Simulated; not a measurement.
System: interstitial Mg in corundum (charge state +2). Method: PBE, PAW (plane waves to 420 eV).

Settings of the input:

Input for a build of the program from before 0.2:
```yaml
basis:
  ecutwfc: 420
  ecutrho_ratio: 4
  xc_grid: 2
kpoints:
  mp_grid: { grid: [1, 1, 1] }
hamiltonian:
  xc: pbe
  dispersion: none
  pseudopotentials: { kind: paw }
total_charge: 2
scf:
  occupations: { method: fermi_dirac, width: 0.01 }
  n_bands: 314
  lower_state_search: "off"
neb:
  images: 5
  f_tol: 0.05
  max_iterations: 50
  parallel_images: "off"
```

End of the output, shortened:

```
SCF 311 converged in 7 iterations: F = -68775.838779 eV  dr2 = 7.58e-8
SCF 312 converged in 6 iterations: F = -68776.129053 eV  dr2 = 5.97e-8
NEB iter  48: max|band force component| = 1.765e-1 eV/Å  barrier→ = 2.0616 eV  barrier← = 2.0616 eV  CI = image 3  Δτ_max = 0.0328 Å  (35 SCF iters)
SCF 313 converged in 5 iterations: F = -68776.128502 eV  dr2 = 4.68e-8
SCF 314 converged in 5 iterations: F = -68775.872391 eV  dr2 = 8.32e-8
SCF 315 converged in 7 iterations: F = -68775.441783 eV  dr2 = 2.31e-8
SCF 316 converged in 6 iterations: F = -68775.823768 eV  dr2 = 6.25e-8
SCF 317 converged in 5 iterations: F = -68776.127894 eV  dr2 = 3.59e-8
NEB iter  49: max|band force component| = 3.332e-1 eV/Å  barrier→ = 2.0573 eV  barrier← = 2.0573 eV  CI = image 3  Δτ_max = 0.0164 Å  (28 SCF iters)
SCF 318 converged in 5 iterations: F = -68776.133806 eV  dr2 = 7.04e-8
SCF 319 converged in 6 iterations: F = -68775.885996 eV  dr2 = 2.34e-8
SCF 320 converged in 6 iterations: F = -68775.442334 eV  dr2 = 5.85e-8
SCF 321 converged in 6 iterations: F = -68775.806390 eV  dr2 = 4.64e-8
SCF 322 converged in 6 iterations: F = -68776.127471 eV  dr2 = 2.49e-8
NEB iter  50: max|band force component| = 2.032e-1 eV/Å  barrier→ = 2.0567 eV  barrier← = 2.0567 eV  CI = image 3  Δτ_max = 0.0329 Å  (29 SCF iters)
Free energy (F): -68776.127471 eV
Harris-Foulkes:  -68776.127471 eV  (|F-HF|=1.07e-8)
Internal energy: -68776.127471 eV  (E = F + TS)
E sigma→0 (E₀):  -68776.127471 eV
Fermi energy:    10.473841 eV
  max |Σ_I F_I| component: 7.14e-5 eV/Å
  band table: 314 bands, the self-consistency loop's own, not solved further and not probed for missing levels
```

Task: The run ended here. Did the program accept it as a result?

Result: No. It said: NEB band did not converge after 50 iterations, 1 of which met `neb.f_tol` and sent the band, or an image, back on the path (`neb.climbing`): max|band force component| = 2.03e-1 eV/Å (threshold 5.0e-2); raise `neb.max_iterations` in a new run, which can start from the last band evaluated (`neb.initial_path`, with `crystal.atoms` and `neb.final_atoms` set to its first and last images), add images, or start from endpoints closer to local minima.
